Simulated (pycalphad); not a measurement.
Computed with pycalphad from the COST 507 light-alloy database (1999), at 1 atm. The database dates from 1999; later assessments differ in places, in temperatures and in the compounds included. Kinetics are ignored, which matters at the lower temperatures.

Molar enthalpy of Mg-3.02Zn-0.61Cu (at.%) in equilibrium (SER reference):

```
T (K)  H (kJ/mol)                       phases
-----  ----------  ---------------------------
1050        29.80                       liquid
1010        28.42                       liquid
970         27.03                       liquid
930         25.64                       liquid
910         24.95                       liquid
890         23.22                 liquid + hcp
850         17.76                 hcp + liquid
810         15.34                 hcp + liquid
770         13.59                 hcp + liquid
730         12.11                 hcp + liquid
690         10.14              hcp + LAVES_C15
670          9.55              hcp + LAVES_C15
650          8.97              hcp + LAVES_C15
610          7.78  hcp + LAVES_C36 + LAVES_C15
570          6.61              hcp + LAVES_C36
530          5.47              hcp + LAVES_C36
490          4.35              hcp + LAVES_C36
450          3.25              hcp + LAVES_C36
410          2.16       hcp + LAVES_C36 + MGZN
370          1.09       hcp + LAVES_C36 + MGZN
```

Cooling from 910 K to 690 K, across the freezing range, releases 14.8 kJ/mol, or 574 J/g. The slope is 35 J/(mol K) in the liquid and 29 J/(mol K) just below the solidus, where it includes any heat of precipitation. Liquidus 894 K, solidus 693 K. Changes were sought between steps of 20 K, so a narrower field can be missed.

Database names, with the compositions (at.%) that they take in these runs: LAVES_C15: Zn 41-45 Mg 33 Cu 22-26; LAVES_C36: Zn 49-53 Mg 33 Cu 13-17; MGZN: Mg 48 Zn 46 Cu 6.
